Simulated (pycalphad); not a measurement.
An equivalent pycalphad script:

```python
from pycalphad import Database, equilibrium, calculate, variables as v
import numpy as np
db = Database('COST507.tdb')
comps = ['AL', 'ZN', 'SN', 'VA']
phases = ['BCT_A5', 'FCC_A1', 'HCP_ZN', 'LIQUID']
eq = equilibrium(db, comps, phases, {v.X('ZN'): 0.0075, v.X('SN'): 0.0643, v.T: np.arange(1100, 349, -25), v.P: 101325, v.N: 1}, output=['HM', 'SM'])
```

Computed with pycalphad from the COST 507 light-alloy database (1999), at 1 atm. These are 1990s assessments: newer ones move some temperatures and phases. Amounts are mole fractions of atoms.

Results at three of the temperatures:

```
T = 925.00 K, P = 101325 Pa, N = 1 mol of atoms
G = -40365 J/mol, H = 29663 J/mol, S = 75.71 J/(mol K)  (SER reference)
chemical potentials (J/mol): Al -37702, Zn -84248, Sn -73673
phase             fraction      x(Al)      x(Zn)      x(Sn)
LIQUID              1.0000     0.9282     0.0075     0.0643
```

```
T = 575.00 K, P = 101325 Pa, N = 1 mol of atoms
G = -19963 J/mol, H = 7940 J/mol, S = 48.53 J/(mol K)  (SER reference)
chemical potentials (J/mol): Al -18873, Zn -38316, Sn -33558
phase             fraction      x(Al)      x(Zn)      x(Sn)
FCC_A1              0.9314     0.9932     0.0066   0.000143
LIQUID              0.0686     0.0448     0.0193     0.9359
```

```
T = 525.00 K, P = 101325 Pa, N = 1 mol of atoms
G = -17600 J/mol, H = 6521 J/mol, S = 45.95 J/(mol K)  (SER reference)
chemical potentials (J/mol): Al -16663, Zn -33168, Sn -29314
phase             fraction      x(Al)      x(Zn)      x(Sn)
FCC_A1              0.9328     0.9932     0.0067   6.12e-05
LIQUID              0.0672     0.0254     0.0184     0.9562
```

Changes of the phase set, refined by bisection:

| T (°C) | phases above | phases below |
|---|---|---|
| 624.8 | liquid | fcc + liquid |
| 224.5 | fcc + liquid | bct (Sn) + fcc + liquid |
| 223.6 | bct (Sn) + fcc + liquid | bct (Sn) + fcc |

FCC_A1 is fcc.
